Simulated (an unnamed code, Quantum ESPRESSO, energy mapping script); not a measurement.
# VBr2O: exchange couplings from total energies, part 2 of 2

Wanted: the magnetic order of VBr2O, its couplings and an estimate of its ordering temperature, by PBE+U (3.52 eV), QE, SSSP.

PBE with U = 3.52 eV on V d, ortho-atomic projectors; plane waves, U on orthogonalised atomic orbitals unless named otherwise, collinear spin, no spin–orbit coupling.

So far. Step 3 (Run 2 (compensated +−; cell A, 8 atoms)): The run ends antiferromagnetic, 14.92 meV a magnetic atom above the parallel order of its cell, a difference that unlike orbital or electronic states can set, not exchange alone. Step 4 (Order 3: parallel, cell B of 8 atoms): The run ends ferromagnetic. For each magnetic atom its energy differs from the parallel run of the first cell by -0.55 meV, an error that one common reference would have brought in.

### Step 5. Order 4: compensated +−, cell B of 8 atoms

Level of this step: PBE with U = 3.52 eV on V d, ortho-atomic projectors, SSSP potentials (Quantum ESPRESSO).

This order reverses 0 of the 2 neighbours at 3.60 Å, 2 of the 2 neighbours at 3.67 Å and 4 of the 4 neighbours at 5.14 Å, counted for an average magnetic atom.

File pw.in:

```
&control
  calculation = 'scf'
  prefix = 'pw'
  outdir = './tmp/'
  pseudo_dir = './pseudo/'
  verbosity = 'low'
/
&system
  ibrav = 0
  nat = 8
  ntyp = 4
  ecutwfc = 55
  ecutrho = 440
  nbnd = 46
  occupations = 'smearing'
  smearing = 'fd'
  degauss = 0.00367493
  nspin = 2
  starting_magnetization(1) = 0.1538
  starting_magnetization(2) = -0.1538
/
&electrons
  conv_thr = 2.0e-08
  electron_maxstep = 120
  mixing_beta = 0.3
  mixing_mode = 'plain'
/
ATOMIC_SPECIES
  V1 50.9415 V.upf
  V2 50.9415 V.upf
  Br 79.9040 Br.upf
  O 15.9990 O.upf
CELL_PARAMETERS angstrom
  -3.60393272 0.00000000 0.00000000
  1.73639396 -1.86188095 6.57120626
  0.00194192 7.33444038 0.00000000
ATOMIC_POSITIONS crystal
  V1 0.00000000 0.00000000 0.00000000
  V2 0.00000000 0.00000000 0.50000000
  Br 0.13002258 0.26932662 0.31832140
  Br 0.13002258 0.26932662 0.81832140
  Br 0.86997742 0.73067338 0.68167860
  Br 0.86997742 0.73067338 0.18167860
  O 0.50000000 0.00000000 0.00000000
  O 0.50000000 0.00000000 0.50000000
K_POINTS automatic
  6 3 3 0 0 0
HUBBARD {ortho-atomic}
U V1-3d 3.52
U V2-3d 3.52
```

The run is started by

```console
$ OMP_NUM_THREADS=1 mpirun -n 4 pw.x -nk 4 -in pw.in > pw.out
```

Output:

```text
[banner, memory and clock lines left out]
Program PWSCF v.7.5 starts
[...]
unit-cell volume          =    1172.1558 (a.u.)^3
     number of atoms/cell      =            8
[...]
number of electrons       =        66.00
     number of Kohn-Sham states=           46
     kinetic-energy cutoff     =      55.0000  Ry
     charge density cutoff     =     440.0000  Ry
[...]
one-electron contribution =    -344.98696271 Ry
     hartree contribution      =     194.12996765 Ry
     xc contribution           =    -158.45318112 Ry
     ewald contribution        =    -233.02903830 Ry
     Hubbard energy            =       0.43053195 Ry
     one-center paw contrib.   =     -19.04085353 Ry
     total magnetization       =     0.00 Bohr mag/cell
     absolute magnetization    =     3.15 Bohr mag/cell
     convergence has been achieved in  17 iterations
[key lines of the parts left out:]
!    total energy              =    -560.94954105 Ry
the Fermi energy is     4.7862 ev
```

The run ends antiferromagnetic, 3.42 meV a magnetic atom above the parallel order of its cell, a difference that unlike orbital or electronic states can set, not exchange alone.

### Step 6. Run 5 (parallel; cell C, 8 atoms)

The parallel order again, as the reference for this cell.

The cell differs from that of the last finished run.

File pw.in:

```
&control
  calculation = 'scf'
  prefix = 'pw'
  outdir = './tmp/'
  pseudo_dir = './pseudo/'
  verbosity = 'low'
/
&system
  ibrav = 0
  nat = 8
  ntyp = 3
  ecutwfc = 55
  ecutrho = 440
  nbnd = 48
  occupations = 'smearing'
  smearing = 'fd'
  degauss = 0.00367493
  nspin = 2
  starting_magnetization(1) = 0.1538
/
&electrons
  conv_thr = 2.0e-08
  electron_maxstep = 120
  mixing_beta = 0.3
  mixing_mode = 'plain'
/
ATOMIC_SPECIES
  V 50.9415 V.upf
  Br 79.9040 Br.upf
  O 15.9990 O.upf
CELL_PARAMETERS angstrom
  0.00097096 3.66722019 0.00000000
  1.86656780 -1.80533924 -6.57120626
  -7.20786545 0.00000000 0.00000000
ATOMIC_POSITIONS crystal
  V 0.00000000 0.00000000 0.50000000
  V 0.00000000 0.00000000 0.00000000
  Br 0.36731617 0.73067338 0.93034798
  Br 0.36731617 0.73067338 0.43034798
  Br 0.63268383 0.26932662 0.06965202
  Br 0.63268383 0.26932662 0.56965202
  O 0.00000000 0.00000000 0.25000000
  O 0.00000000 0.00000000 0.75000000
K_POINTS automatic
  6 3 3 0 0 0
HUBBARD {ortho-atomic}
U V-3d 3.52
```

Output:

```text
[banner, memory and clock lines left out]
Program PWSCF v.7.5 starts
[...]
unit-cell volume          =    1172.1558 (a.u.)^3
     number of atoms/cell      =            8
[...]
number of electrons       =        66.00
     number of Kohn-Sham states=           48
     kinetic-energy cutoff     =      55.0000  Ry
     charge density cutoff     =     440.0000  Ry
[...]
one-electron contribution =    -345.01025694 Ry
     hartree contribution      =     194.15787900 Ry
     xc contribution           =    -158.45772791 Ry
     ewald contribution        =    -233.02903833 Ry
     Hubbard energy            =       0.42997334 Ry
     one-center paw contrib.   =     -19.04082447 Ry
     total magnetization       =     2.00 Bohr mag/cell
     absolute magnetization    =     3.36 Bohr mag/cell
     convergence has been achieved in  18 iterations
[key lines of the parts left out:]
!    total energy              =    -560.95008855 Ry
the Fermi energy is     4.6234 ev
```

The run ends ferromagnetic. For each magnetic atom its energy differs from the parallel run of the first cell by -0.55 meV, an error that one common reference would have brought in.

### Step 7. Order 6: compensated +−, cell C of 8 atoms

This order reverses 2 of the 2 neighbours at 3.60 Å, 0 of the 2 neighbours at 3.67 Å and 4 of the 4 neighbours at 5.14 Å, counted for an average magnetic atom.

pw.in, as its differences from that of step 6:

```diff
@@ -10,6 +10,6 @@
   nat = 8
-  ntyp = 3
+  ntyp = 4
   ecutwfc = 55
   ecutrho = 440
-  nbnd = 48
+  nbnd = 46
   occupations = 'smearing'
@@ -19,2 +19,3 @@
   starting_magnetization(1) = 0.1538
+  starting_magnetization(2) = -0.1538
 /
@@ -27,3 +28,4 @@
 ATOMIC_SPECIES
-  V 50.9415 V.upf
+  V1 50.9415 V.upf
+  V2 50.9415 V.upf
   Br 79.9040 Br.upf
@@ -35,4 +37,4 @@
 ATOMIC_POSITIONS crystal
-  V 0.00000000 0.00000000 0.50000000
-  V 0.00000000 0.00000000 0.00000000
+  V1 0.00000000 0.00000000 0.50000000
+  V2 0.00000000 0.00000000 0.00000000
   Br 0.36731617 0.73067338 0.93034798
@@ -46,2 +48,3 @@
 HUBBARD {ortho-atomic}
-U V-3d 3.52
+U V1-3d 3.52
+U V2-3d 3.52
```

Output:

```text
[banner, memory and clock lines left out]
Program PWSCF v.7.5 starts
[...]
unit-cell volume          =    1172.1558 (a.u.)^3
     number of atoms/cell      =            8
[...]
number of electrons       =        66.00
     number of Kohn-Sham states=           46
     kinetic-energy cutoff     =      55.0000  Ry
     charge density cutoff     =     440.0000  Ry
[...]
one-electron contribution =    -344.93485214 Ry
     hartree contribution      =     194.06770525 Ry
     xc contribution           =    -158.44251540 Ry
     ewald contribution        =    -233.02903833 Ry
     Hubbard energy            =       0.43129027 Ry
     one-center paw contrib.   =     -19.04063525 Ry
     total magnetization       =     0.00 Bohr mag/cell
     absolute magnetization    =     2.67 Bohr mag/cell
     convergence has been achieved in  14 iterations
[key lines of the parts left out:]
!    total energy              =    -560.94804652 Ry
the Fermi energy is     4.8869 ev
```

The run ends antiferromagnetic, 13.58 meV a magnetic atom above the parallel order of its cell, a difference that unlike orbital or electronic states can set, not exchange alone.

### Step 8. Run 7 (parallel; cell D, 8 atoms)

The parallel order again, as the reference for this cell.

This run holds the same structure in another cell (a 3.667 → 3.604 Å, b 7.066 → 3.667 Å, c 7.208 → 13.143 Å, α 105.3 → 89.8°, β 90.0 → 89.4°, γ 104.8 → 90.0°).

File pw.in:

```
&control
  calculation = 'scf'
  prefix = 'pw'
  outdir = './tmp/'
  pseudo_dir = './pseudo/'
  verbosity = 'low'
/
&system
  ibrav = 0
  nat = 8
  ntyp = 3
  ecutwfc = 55
  ecutrho = 440
  nbnd = 48
  occupations = 'smearing'
  smearing = 'fd'
  degauss = 0.00367493
  nspin = 2
  starting_magnetization(1) = 0.1538
/
&electrons
  conv_thr = 2.0e-08
  electron_maxstep = 120
  mixing_beta = 0.3
  mixing_mode = 'plain'
/
ATOMIC_SPECIES
  V 50.9415 V.upf
  Br 79.9040 Br.upf
  O 15.9990 O.upf
CELL_PARAMETERS angstrom
  -3.60393272 0.00000000 0.00000000
  -0.00097096 -3.66722019 0.00000000
  -0.13017384 -0.05654172 13.14241251
ATOMIC_POSITIONS crystal
  V 0.50000000 0.50000000 0.50000000
  V 0.00000000 0.00000000 0.00000000
  Br 0.49535927 0.99802052 0.63466331
  Br 0.99535927 0.49802052 0.13466331
  Br 0.00464073 0.50197948 0.86533669
  Br 0.50464073 0.00197948 0.36533669
  O 0.00000000 0.50000000 0.50000000
  O 0.50000000 0.00000000 0.00000000
K_POINTS automatic
  6 6 2 0 0 0
HUBBARD {ortho-atomic}
U V-3d 3.52
```

Output:

```text
[banner, memory and clock lines left out]
Program PWSCF v.7.5 starts
[...]
unit-cell volume          =    1172.1558 (a.u.)^3
     number of atoms/cell      =            8
[...]
number of electrons       =        66.00
     number of Kohn-Sham states=           48
     kinetic-energy cutoff     =      55.0000  Ry
     charge density cutoff     =     440.0000  Ry
[...]
one-electron contribution =    -345.01121575 Ry
     hartree contribution      =     194.15879817 Ry
     xc contribution           =    -158.45770504 Ry
     ewald contribution        =    -233.02903846 Ry
     Hubbard energy            =       0.42998235 Ry
     one-center paw contrib.   =     -19.04082624 Ry
     total magnetization       =     2.00 Bohr mag/cell
     absolute magnetization    =     3.36 Bohr mag/cell
     convergence has been achieved in  18 iterations
[key lines of the parts left out:]
!    total energy              =    -560.95009748 Ry
the Fermi energy is     4.6226 ev
```

The run ends ferromagnetic. For each magnetic atom its energy differs from the parallel run of the first cell by -0.62 meV, an error that one common reference would have brought in.

### Step 9. Order 8: compensated +−, cell D of 8 atoms

This order reverses 0 of the 2 neighbours at 3.60 Å, 0 of the 2 neighbours at 3.67 Å and 0 of the 4 neighbours at 5.14 Å, counted for an average magnetic atom.

pw.in, as its differences from that of step 8:

```diff
@@ -10,6 +10,6 @@
   nat = 8
-  ntyp = 3
+  ntyp = 4
   ecutwfc = 55
   ecutrho = 440
-  nbnd = 48
+  nbnd = 46
   occupations = 'smearing'
@@ -19,2 +19,3 @@
   starting_magnetization(1) = 0.1538
+  starting_magnetization(2) = -0.1538
 /
@@ -27,3 +28,4 @@
 ATOMIC_SPECIES
-  V 50.9415 V.upf
+  V1 50.9415 V.upf
+  V2 50.9415 V.upf
   Br 79.9040 Br.upf
@@ -35,4 +37,4 @@
 ATOMIC_POSITIONS crystal
-  V 0.50000000 0.50000000 0.50000000
-  V 0.00000000 0.00000000 0.00000000
+  V1 0.50000000 0.50000000 0.50000000
+  V2 0.00000000 0.00000000 0.00000000
   Br 0.49535927 0.99802052 0.63466331
@@ -46,2 +48,3 @@
 HUBBARD {ortho-atomic}
-U V-3d 3.52
+U V1-3d 3.52
+U V2-3d 3.52
```

Output:

```text
[banner, memory and clock lines left out]
Program PWSCF v.7.5 starts
[...]
unit-cell volume          =    1172.1558 (a.u.)^3
     number of atoms/cell      =            8
[...]
number of electrons       =        66.00
     number of Kohn-Sham states=           46
     kinetic-energy cutoff     =      55.0000  Ry
     charge density cutoff     =     440.0000  Ry
[...]
one-electron contribution =    -345.01135508 Ry
     hartree contribution      =     194.15903557 Ry
     xc contribution           =    -158.45775985 Ry
     ewald contribution        =    -233.02903846 Ry
     Hubbard energy            =       0.42994796 Ry
     one-center paw contrib.   =     -19.04082786 Ry
     total magnetization       =     0.00 Bohr mag/cell
     absolute magnetization    =     3.36 Bohr mag/cell
     convergence has been achieved in  18 iterations
[key lines of the parts left out:]
!    total energy              =    -560.95008884 Ry
the Fermi energy is     4.6214 ev
```

The run ends antiferromagnetic, 0.05 meV a magnetic atom above the parallel order of its cell, a difference that unlike orbital or electronic states can set, not exchange alone.

### Step 10. From energies to couplings

Each energy difference is a sum of couplings weighted by the pairs that the order reverses. A few near shells are fitted to the differences by least squares. Energies are those extrapolated to zero occupation width, not the free energies F.

The orders that converged (zero: parallel moments in the same cell):

```csv
order,atoms,energy (meV a magnetic atom),moments (μB),moments kept as typed,"opposed neighbours at 3.60, 3.67, 5.14 Å"
parallel in cell A,8,0.00,0.91,yes,"0, 0, 0"
compensated +− in cell A,8,14.92,0.84,yes,"2, 2, 0"
parallel in cell B,8,0.00,0.91,yes,"0, 0, 0"
compensated +− in cell B,8,3.42,0.90,yes,"0, 2, 4"
parallel in cell C,8,0.00,0.92,yes,"0, 0, 0"
compensated +− in cell C,8,13.58,0.85,yes,"2, 0, 4"
parallel in cell D,8,0.00,0.91,yes,"0, 0, 0"
compensated +− in cell D,8,0.05,0.92,yes,"0, 0, 0"
```

The Heisenberg fit (each pair counts twice, positive J is ferromagnetic):

```
pair  distance (Å)  neighbours  J (meV)
 V–V          3.60           2     3.14
 V–V          3.67           2    0.595
 V–V          5.14           4    0.130
```

### Step 11. Outcome

```json
{
 "couplings": "not to be trusted"
}
```

What this shows: The warning signs here (open shells started apart) can come from unlike orbital states, and these open shells were not started from one set of occupation matrices, so the fitted couplings are not taken as the crystal's.

9 further runs of the session are left out of this account and of its counts and ranges: runs hit by known faults of a program or its files, repeats, responses too ill-conditioned to give a U, cells squeezed past sense, harmless faults, or fits whose shells could not be counted again from the structure.

[Logs and program files are shortened in this print: banners, set-up blocks, solver, clock and traceback lines can be left out without a mark of their own.]

[Logs are printed without paths, hosts, clocks, repeated set-up lines and the standing remarks that a program may print on its own settings, such as how far it seeks lower states.]

[Hosts, paths, dates, database ids (printed as entryN), source tags and the programs' standing remarks are cut or masked in the printed files.]

[Where a cell is said to come from a database of computed structures, the database is the Materials Project.]
